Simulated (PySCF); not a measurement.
Gas-phase reaction: C₄H₁₀ (isobutane) + 4 CF₂ = 5 CH₂F + 3 CF

Computed with PySCF (xtb for GFN2) and rigid-rotor harmonic-oscillator thermochemistry at 1 bar. † marks an energy on the PBE0/def2-TZVP geometry and frequencies; other levels use their own. MP2 freezes the core. 6-31G* has spherical d functions here. Open shells (unrestricted): CH₂F (multiplicity 2), CF (multiplicity 2, electronic degeneracy 4); the rest are closed-shell singlets. GFN2 has no spin-polarisation term. Spin-orbit splitting is ignored; it lowers the true energy and changes the entropy of CF. B3LYP is the form with VWN-RPA correlation. CH₂F: computed as isolated molecules; such fragments, hydroxides, amides, oligomers or adducts are transient or little studied in the gas. MP2 isn't extrapolated to the basis-set limit; its ΔH°(298 K) is 1528.1 kJ in def2-SVP and 1530.0 kJ in def2-TZVPP. The harmonic model lacks anharmonicity and excited electronic states, which grow with temperature; levels with a mode under 35 cm⁻¹ are left out. Internal rotation in C₄H₁₀ (isobutane) is treated as a harmonic vibration of one conformer, which makes the entropy rough.

```json
[
 {"level": "B3LYP/6-31G*", "ΔE electronic, kJ": "1490", "ΔH°(298 K), kJ": "1439", "ΔS°(298 K), J/K": "560", "ΔG°(2500 K), kJ": "39"},
 {"level": "BLYP/def2-TZVP†", "ΔE electronic, kJ": "1408", "ΔH°(298 K), kJ": "1357", "ΔS°(298 K), J/K": "564", "ΔG°(2500 K), kJ": "-57"},
 {"level": "GFN2-xTB", "ΔE electronic, kJ": "1803", "ΔH°(298 K), kJ": "1741", "ΔS°(298 K), J/K": "574", "ΔG°(2500 K), kJ": "283"},
 {"level": "HF/6-31G*", "ΔE electronic, kJ": "1099", "ΔH°(298 K), kJ": "1046", "ΔS°(298 K), J/K": "560", "ΔG°(2500 K), kJ": "-356"},
 {"level": "MP2/def2-TZVPP†", "ΔE electronic, kJ": "1581", "ΔH°(298 K), kJ": "1530", "ΔS°(298 K), J/K": "564", "ΔG°(2500 K), kJ": "117"},
 {"level": "PBE/def2-SVP", "ΔE electronic, kJ": "1561", "ΔH°(298 K), kJ": "1512", "ΔS°(298 K), J/K": "565", "ΔG°(2500 K), kJ": "103"},
 {"level": "r2SCAN/def2-TZVP†", "ΔE electronic, kJ": "1436", "ΔH°(298 K), kJ": "1385", "ΔS°(298 K), J/K": "564", "ΔG°(2500 K), kJ": "-28"},
 {"level": "ωB97M-V/def2-TZVP†", "ΔE electronic, kJ": "1568", "ΔH°(298 K), kJ": "1517", "ΔS°(298 K), J/K": "564", "ΔG°(2500 K), kJ": "104"}
]
```
ΔH° is lowest at HF/6-31G* and highest at GFN2-xTB. No reference value is set beside these.
